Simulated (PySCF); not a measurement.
Gas-phase reaction: 3 (CH3)2SiH2 + H3SiCCH = 4 SiH2 + 2 C4H10 (isobutane)

Energies from PySCF, thermal terms from the rigid-rotor harmonic-oscillator model, ideal gas at 1 bar. † marks an energy on the PBE0/def2-TZVP geometry and frequencies; other levels use their own. MP2 freezes the core. 6-31G* has spherical d functions here. All species are closed-shell singlets. B3LYP is the form with VWN-RPA correlation. MP2 isn't extrapolated to the basis-set limit.

| level | ΔH°(298 K), kJ |
|---|---|
| B3LYP/6-31G* | ? |
| B3LYP/def2-TZVP† | 812 |
| BLYP/def2-TZVP† | ? |
| HF/6-31G* | 724 |
| MP2/def2-TZVPP† | 888 |
| PBE/def2-TZVP† | ? |
| PBE0/def2-TZVP | 840 |
| ωB97X-V/def2-TZVP† | ? |

### Question
Some entries are withheld; supply them.

### Answer

- B3LYP/6-31G*, ΔH°(298 K), kJ: 737
- BLYP/def2-TZVP†, ΔH°(298 K), kJ: 791
- PBE/def2-TZVP†, ΔH°(298 K), kJ: 826
- ωB97X-V/def2-TZVP†, ΔH°(298 K), kJ: 850
